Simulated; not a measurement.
## What each level gives and costs: K₂SnHgTe₄ (P1, 8 atoms in the cell)

Cell: a = 7.2500 Å, b = 7.2500 Å, c = 7.2500 Å, α = 105.40°, β = 105.40°, γ = 117.97°.

Program: an electronic-structure code, default PAW files made with PBE; each row names its functional.

Base settings: basis.ecutwfc = 420 eV; kpoints.mp_grid.grid = 2 2 2; hamiltonian.xc = hse06; hamiltonian.pseudopotentials = {kind: paw} (the program's default PAW files); scf.occupations.method = fixed.

Differences are taken from HSE06, a reference of convenience: it is no measurement, and no ranking of the functionals follows.

Core times come from one kind of shared machine and are given to one figure; runs under 30 s give none.

The starting cell comes from a database of computed structures (which also holds hypothetical and non-ambient phases and stackings), without a prior relaxation at this level. Its atoms were displaced at random from the sites of space group no. 121. Spin-orbit coupling is off. The program's pressure includes its estimate of the finite-basis (Pulay) stress.

```tsv
level	gap on the mesh less reference (eV)	pressure less reference (GPa)	largest difference in the force on any atom (eV/Å)	core time / reference (rough)
PBEsol	-0.640	-0.70	0.258	–
PBE0	0.653	-0.09	0.030	1.0
HSE06	0.000	0.00	0.000	1
```

PBEsol ran in under 30 s, against roughly 300 s for HSE06.

Keys are those of the program.
